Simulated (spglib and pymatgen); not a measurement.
## Ba2ZnSb2 in Ibam

Space group Ibam (No. 72); a = 7.2673 Å, b = 14.2829 Å, c = 7.0346 Å, α = β = γ = 90.00°

```tsv
atom	site	symmetry	x	y	z
Ba	8j	..m	0.2962	0.3633	0.0000
Zn	4b	222	0.0000	0.5000	0.2500
Sb	8j	..m	0.2952	0.1102	0.0000
```

The cell is strained by +3 % along [110]; perpendicular directions and fractional coordinates are kept.

**Question.** What space group results, and how do the sites split?

**Answer.** Monoclinic, point group 2/m (order 4, from 8), Pearson symbol mS20. (No energy is implied.) Sites in one of the equivalent settings:

Space group C2/m (No. 12); a = 16.194 Å, b = 7.035 Å, c = 7.313 Å, α = γ = 90.00°, β = 115.47°

```csv
atom,site,symmetry,x,y,z
Ba,4i,m,0.3633,0.5000,0.0672
Ba,4i,m,0.1367,0.5000,0.3405
Zn,4h,2,0.5000,0.2500,0.5000
Sb,4i,m,0.3898,0.0000,0.1850
Sb,4i,m,0.1102,0.0000,0.4054
```

Structure: Materials Project mp-1079149, relaxed with DFT. (spglib and pymatgen; tolerance 0.01 Å.)
